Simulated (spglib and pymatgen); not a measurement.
Space group C2/m (No. 12); a = 9.4187 Å, b = 6.9762 Å, c = 7.9657 Å, α = 90.00°, β = 115.83°, γ = 90.00°

```tsv
atom	site	symmetry	x	y	z
Na	2a	2/m	0.0000	0.0000	0.0000
Zr	4i	m	0.0003	0.5000	0.2319
Pd	2c	2/m	0.5000	0.5000	0.5000
F	8j	1	0.0097	0.2101	0.2997
F	2d	2/m	0.0000	0.5000	0.5000
F	4g	2	0.0000	0.3325	0.0000
F	4i	m	0.2583	0.0000	0.6499
F	4i	m	0.2662	0.0000	0.1104
```

Task: List all atoms of the conventional cell.

Result: 30 atoms, in fractional coordinates:

```
atom       x       y       z
----  ------  ------  ------
Na    0.0000  0.0000  0.0000
Na    0.5000  0.5000  0.0000
Zr    0.0003  0.5000  0.2319
Zr    0.4997  0.0000  0.7681
Zr    0.5003  0.0000  0.2319
Zr    0.9997  0.5000  0.7681
Pd    0.0000  0.0000  0.5000
Pd    0.5000  0.5000  0.5000
F     0.0097  0.2101  0.2997
F     0.0097  0.7899  0.2997
F     0.4903  0.2899  0.7003
F     0.4903  0.7101  0.7003
F     0.5097  0.2899  0.2997
F     0.5097  0.7101  0.2997
F     0.9903  0.2101  0.7003
F     0.9903  0.7899  0.7003
F     0.0000  0.5000  0.5000
F     0.5000  0.0000  0.5000
F     0.0000  0.3325  0.0000
F     0.0000  0.6675  0.0000
F     0.5000  0.1675  0.0000
F     0.5000  0.8325  0.0000
F     0.2417  0.5000  0.3501
F     0.2583  0.0000  0.6499
F     0.7417  0.0000  0.3501
F     0.7583  0.5000  0.6499
F     0.2338  0.5000  0.8896
F     0.2662  0.0000  0.1104
F     0.7338  0.0000  0.8896
F     0.7662  0.5000  0.1104
```

Coordinates from mp-16291 of the Materials Project (computed, not measured). Worked out with spglib and pymatgen to 0.01 Å.
